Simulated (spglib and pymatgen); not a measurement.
Space group P6₃/mmc (No. 194); a = b = 4.134 Å, c = 5.687 Å, α = β = 90.00°, γ = 120.00°

```tsv
atom	site	symmetry	x	y	z
Bi	2c	-6m2	0.3333	0.6667	0.2500
Rh	2a	-3m.	0.0000	0.0000	0.0000
```

**Question.** Generate every atomic position in the conventional cell.

**Answer.** 4 atoms, in fractional coordinates:

```tsv
atom	x	y	z
Bi	0.3333	0.6667	0.2500
Bi	0.6667	0.3333	0.7500
Rh	0.0000	0.0000	0.0000
Rh	0.0000	0.0000	0.5000
```

Structure: Materials Project mp-1064554, relaxed with DFT. (spglib and pymatgen; tolerance 0.01 Å.)
